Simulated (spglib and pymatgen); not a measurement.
A powder of CsBe2BO3F2 is trigonal.

Simulated powder pattern, Mo Kα, λ = 0.71073 Å (kinematic, ideal powder, no thermal factors, no anomalous dispersion; the 18 strongest lines at most, above 1 %, up to 2θ = 45°):

```
2θ (°)  I/Imax (%)
------  ----------
5.53            22
10.67           63
11.07           38
11.14           36
12.84          100
13.99           30
16.68           26
18.16           31
18.25           34
19.08           46
21.18           13
21.31           12
21.39           14
22.38           18
22.96           15
24.78           15
29.02           17
33.54           13
```

Question: Assign Miller indices and find the cell.

Answer: Centring R, a = b = 4.483 Å, c = 22.116 Å, α = β = 90.00°, γ = 120.00°. Lines: 5.53° (0003), 10.67° (1 0 -1 1), 11.07° (0006), 11.14° (0 1 -1 2), 12.84° (1 0 -1 4), 13.99° (0 1 -1 5), 16.68° (1 0 -1 7), 18.16° (0 1 -1 8), 18.25° (1 1 -2 0), 19.08° (1 1 -2 3), 21.18° (0 2 -2 1), 21.31° (1 0 -1 10), 21.39° (1 1 -2 6), 22.38° (0 2 -2 4), 22.96° (0 1 -1 11), 24.78° (1 1 -2 9), 29.02° (2 1 -3 4), 33.54° (1 1 -2 15). The structure behind the pattern has space group R32, hexagonal axes (No. 155); the lines alone need not fix it.

Coordinates from mp-553342 of the Materials Project (computed, not measured). Worked out with spglib and pymatgen to 0.01 Å.
